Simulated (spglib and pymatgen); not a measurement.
## Dy2TeO2: a form to analyse

```
CELL_PARAMETERS angstrom
     -1.95571     1.95571     6.21802
      1.95571    -1.95571     6.21802
      1.95571     1.95571    -6.21802
ATOMIC_POSITIONS crystal
  Dy 0.66290 0.66290 0.00000
  Dy 0.33710 0.33710 0.00000
  Te 0.00000 0.00000 0.00000
  O  0.75000 0.25000 0.50000
  O  0.25000 0.75000 0.50000
```

Problem. Give the reciprocal lattice vectors (with 2π) and the volume of the Brillouin zone.

Solution. rows in 1/Å:
```
0.0000  1.6064  0.5052
1.6064  0.0000  0.5052
1.6064  1.6064  0.0000
```

Zone volume 2.607 Å⁻³.

Problem. How many irreducible k-points remain of a Γ-centred 12×12×12 mesh, with time reversal?

Solution. 163 of 1728.

Structure: Materials Project mp-16037, relaxed with DFT. By spglib and pymatgen, symprec 0.01 Å.
